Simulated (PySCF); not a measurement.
Gas-phase reaction: 2 H3SiCCH + 3 C2F4 → 2 SiF4 + 4 CF + 2 C3H4 (propyne)

Computed with PySCF and rigid-rotor harmonic-oscillator thermochemistry at 1 bar. † marks an energy on the PBE0/def2-TZVP geometry and frequencies; other levels use their own. MP2 and CCSD(T) freeze the core. 6-31G* has spherical d functions here. Open shells (unrestricted): CF (multiplicity 2, electronic degeneracy 4); the rest are closed-shell singlets. Spin-orbit splitting is ignored; it lowers the true energy and changes the entropy of CF. B3LYP is the form with VWN-RPA correlation. MP2 isn't extrapolated to the basis-set limit; its ΔH°(298 K) is -91.6 kJ in def2-SVP and -293.7 kJ in def2-TZVPP. CCSD(T) isn't extrapolated to the basis-set limit; its ΔH°(298 K) is -97.4 kJ in def2-SVP and -316.5 kJ in def2-TZVPP. The harmonic model lacks anharmonicity and excited electronic states, which grow with temperature; levels with a mode under 35 cm⁻¹ are left out.

ΔH° and ΔS° at 298 K: B3LYP/6-31G* -108 kJ, 480 J/K; BLYP/def2-TZVP† -226 kJ, 481 J/K; CCSD(T)/def2-TZVPP† -317 kJ, 481 J/K; HF/6-31G* -594 kJ, 490 J/K; MP2/def2-SVP† -92 kJ, 481 J/K.

Question: With the heat capacities included, give log10 K (1 bar) at 600, 800, 1000, 1600, 2500 K from B3LYP/6-31G*, BLYP/def2-TZVP†, CCSD(T)/def2-TZVPP†, HF/6-31G*, MP2/def2-SVP†.

Answer: 
| T (K) | B3LYP/6-31G* | BLYP/def2-TZVP† | CCSD(T)/def2-TZVPP† | HF/6-31G* | MP2/def2-SVP† |
|---|---|---|---|---|---|
| 600 | 34.4 | 44.8 | 52.6 | 77.3 | 33.0 |
| 800 | 31.9 | 39.7 | 45.6 | 64.2 | 30.9 |
| 1000 | 30.3 | 36.5 | 41.3 | 56.3 | 29.5 |
| 1600 | 27.6 | 31.6 | 34.5 | 44.2 | 27.2 |
| 2500 | 25.7 | 28.3 | 30.1 | 36.6 | 25.4 |
